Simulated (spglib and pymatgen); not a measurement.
The cell below is in an arbitrary setting: basis, origin, orientation and order of atoms are not standard.

```xyz
8
Lattice="5.1402 -1.2696 4.0744 5.7912 -0.2835 -7.3944 3.7821 3.6293 -9.1179" Properties=species:S:1:pos:R:3 pbc="T T T"
Bi     9.0258     2.3566   -13.2958
Bi     9.2849     1.8350    -8.3078
Ce    11.4521     1.7289   -11.0749
Ce     8.5494    -0.0362    -5.2242
Ce     5.9793     0.5986    -7.2615
Ce     6.8586     2.4627   -10.5287
N      7.0482     1.9445    -5.4519
N      5.4714     2.5307    -8.7574
```

Task: Determine the space group and list the independent atoms.

Result: Tetragonal, point group 4/mmm, Pearson symbol tP8; the primitive cell holds 8 atoms. Sites, in one of the equivalent choices of origin:

Space group P4/nmm, origin choice 1 (No. 129); a = 4.7241 Å, b = 4.7241 Å, c = 9.3966 Å, α = 90.00°, β = 90.00°, γ = 90.00°

| atom | site | symmetry | x | y | z |
|---|---|---|---|---|---|
| Ce | 2a | -4m2 | 0.0000 | 0.0000 | 0.0000 |
| Ce | 2c | 4mm | 0.5000 | 0.0000 | 0.3253 |
| Bi | 2c | 4mm | 0.0000 | 0.5000 | 0.3005 |
| N | 2c | 4mm | 0.5000 | 0.0000 | 0.0858 |

Structure: Materials Project mp-1078363, relaxed with DFT. Worked out with spglib and pymatgen to 0.01 Å.
